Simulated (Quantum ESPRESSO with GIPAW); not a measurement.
# 19F shielding and the number of Ba neighbours, in cells built on CaF2

Each row is one F site, taken from the cells that hold more than one n, with 4 neighbours, n of them Ba and the rest Ca, in ordered cells of 24 atoms built on the structure of CaF2. Composition can move all sites of a cell together, so each site is taken against the mean over the F atoms of its own cell, in n and in σ_iso. The macroscopic shape term, left out, cancels in that difference. GIPAW with PBEsol and plane-wave PAW files from pslibrary 1.0.0 recipes (Ca spn, F n, Ba spn), cutoffs 55 and 330 Ry, a 2×2×2 mesh in every shielding run (Quantum ESPRESSO with GIPAW, a patched development version), without spin-orbit coupling. Atoms and cell are relaxed in pw.x for each member. The cells were built for this series from an entry of the Crystallography Open Database, taken as a prototype, and need not be stable phases. Of the 14 members planned, 6 did not finish or missed the checks on convergence and the f-sum rule, and are not shown.

```csv
cell,atom,n,mean n of cell,n − mean,σ_iso (ppm),mean σ_iso of cell (ppm),"σ_iso − mean, F (ppm)"
"BaCa7F16, Fm-3m",8,0,0.500,-0.500,?,182.3,?
"BaCa7F16, Fm-3m",10,1,0.500,0.500,161.2,182.3,-21.1
"BaCaF4, Fd-3m",5,0,2.000,-2.000,215.7,148.9,66.8
"BaCaF4, Fd-3m",6,2,2.000,0.000,155.7,148.9,6.8
"BaCaF4, Fd-3m",12,4,2.000,2.000,41.3,148.9,-107.6
"Ba7CaF16, Fm-3m",2,3,3.500,-0.500,147.5,124.9,22.6
"Ba7CaF16, Fm-3m",3,4,3.500,0.500,102.2,124.9,-22.7
```

**Task.** Fit σ_iso − mean, F against x, n less the mean n of the cell; judge whether a straight line is enough, and predict the withheld row (x = -0.5).

1. The 6 known rows give Σx = 0.5, Σy = -55.2, Σx² = 8.75 and Σxy = -382.00.

2. Slope b = (nΣxy − ΣxΣy)/(nΣx² − (Σx)²) = -43.338 and intercept a = (Σy − bΣx)/n = -5.58852 ppm.

3. Residuals y − a − bx, in the order of the table: +6.2, -14.3, +12.4, -15.3, +6.5, +4.6 ppm; r.m.s. 11 ppm, R² = 0.959. They bend, and a quadratic term takes most of them away: y = 3.0354683 − 43.74645 x − 5.890238 x², r.m.s. 1.9 ppm.

4. At x = -0.5, inside the fitted range, the line gives 16.1 ppm and the parabola 23.4 ppm.

5. The run gives 21.1 ppm. The line misses by -5.0 ppm, the parabola by +2.3 ppm; that is within twice the r.m.s. of the parabola. Verdict: a line is not enough; the parabola both fits and predicts better.

Within a cell, each Ba in place of Ca lowers the shielding by 43 ppm on the line, an average over unequal steps. From cell to cell the mean shielding falls by 19 ppm for each unit of mean n, on average over these cells. Semilocal functionals tend to put the empty d states of Ca too low, which overstates the deshielding of F next to it.

Measured cost of this study's runs, whether or not they are used above (PBEsol, 24 atoms, k-mesh 2×2×2, cutoff 55 Ry), on shared hosts:

| program | run | formula | hardware | runs | wall time |
| --- | --- | --- | --- | --- | --- |
| Quantum ESPRESSO's pw.x | SCF | BaF2 | 4 MPI ranks of Arm Neoverse N1 | 1 | 3.8 min |
| Quantum ESPRESSO's gipaw.x | NMR shieldings | BaF2 | 4 MPI ranks of Arm Neoverse N1 | 1 | 33 min |
| Quantum ESPRESSO's pw.x | cell relaxation | Ba7CaF16 | 4 MPI ranks of Arm Neoverse V2 | 1 | 22 min |
| Quantum ESPRESSO's pw.x | SCF | Ba7CaF16 | 4 MPI ranks of Arm Neoverse V2 | 1 | 2.2 min |
| Quantum ESPRESSO's gipaw.x | NMR shieldings | Ba7CaF16 | 4 MPI ranks of Arm Neoverse V2 | 1 | 23 min |
| Quantum ESPRESSO's pw.x | SCF | various | 4 MPI ranks of Arm Neoverse V1 | 5 | 2.7 to 3.6 min each |
| Quantum ESPRESSO's gipaw.x | NMR shieldings | various | 4 MPI ranks of Arm Neoverse V1 | 5 | 19 to 37 min each |
| Quantum ESPRESSO's pw.x | cell relaxation | BaCaF4 | 4 MPI ranks of AMD EPYC 9B45 (Zen 5) | 1 | 11 min |
| Quantum ESPRESSO's pw.x | SCF | BaCaF4 | 4 MPI ranks of AMD EPYC 9B45 (Zen 5) | 1 | 86 s |
| Quantum ESPRESSO's gipaw.x | NMR shieldings | BaCaF4 | 4 MPI ranks of AMD EPYC 9B45 (Zen 5) | 1 | 12 min |
| Quantum ESPRESSO's pw.x | cell relaxation | BaCa7F16 | 4 MPI ranks of Arm Neoverse V1 | 1 | 17 min |

Each time is that of one step. Some steps read the files of earlier runs, which need not all be listed here.

[Logs are printed without paths, hosts, clocks, repeated set-up lines and the standing remarks that a program may print on its own settings, such as how far it seeks lower states.]

[Hosts, paths, dates, database ids (printed as entryN), source tags and the programs' standing remarks are cut or masked in the printed files.]

[This study's Quantum ESPRESSO runs used a patched development version (8.0dev).]
